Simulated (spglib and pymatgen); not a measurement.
**Nb4CrSi3 in I4/mcm**

Space group I4/mcm (No. 140); a = 9.9456 Å, b = 9.9456 Å, c = 4.9501 Å, α = 90.00°, β = 90.00°, γ = 90.00°

```json
[
 {"atom": "Nb", "site": "16k", "symmetry": "m..", "x": "0.0805", "y": "0.2207", "z": "0.0000"},
 {"atom": "Cr", "site": "4b", "symmetry": "-42m", "x": "0.0000", "y": "0.5000", "z": "0.2500"},
 {"atom": "Si", "site": "8h", "symmetry": "m.2m", "x": "0.3460", "y": "0.1540", "z": "0.0000"},
 {"atom": "Si", "site": "4a", "symmetry": "422", "x": "0.0000", "y": "0.0000", "z": "0.2500"}
]
```

In the conventional cell, repeated periodically, the Si atom at (0.0000, 0.0000, 0.2500) of the first cell is replaced by Sc; no atom relaxes.

Question: Which space group has the crystal after this change?

Answer: Tetragonal, point group 422 (order 8, from 16), Pearson symbol tP32. Sites in one of the equivalent settings:

Space group P422 (No. 89); a = 9.9456 Å, b = 9.9456 Å, c = 4.9501 Å, α = 90.00°, β = 90.00°, γ = 90.00°

```
atom  site  symmetry       x       y       z
----  ----  --------  ------  ------  ------
Nb      8p         1  0.4195  0.2793  0.2500
Nb      8p         1  0.2207  0.0805  0.2500
Cr      2f      222.  0.0000  0.5000  0.5000
Cr      2e      222.  0.0000  0.5000  0.0000
Si      8p         1  0.1540  0.3460  0.2500
Sc      1a       422  0.0000  0.0000  0.0000
Si      1b       422  0.0000  0.0000  0.5000
Si      1d       422  0.5000  0.5000  0.5000
Si      1c       422  0.5000  0.5000  0.0000
```

Structure: Materials Project mp-1189988, relaxed with DFT. (spglib and pymatgen; tolerance 0.01 Å.)
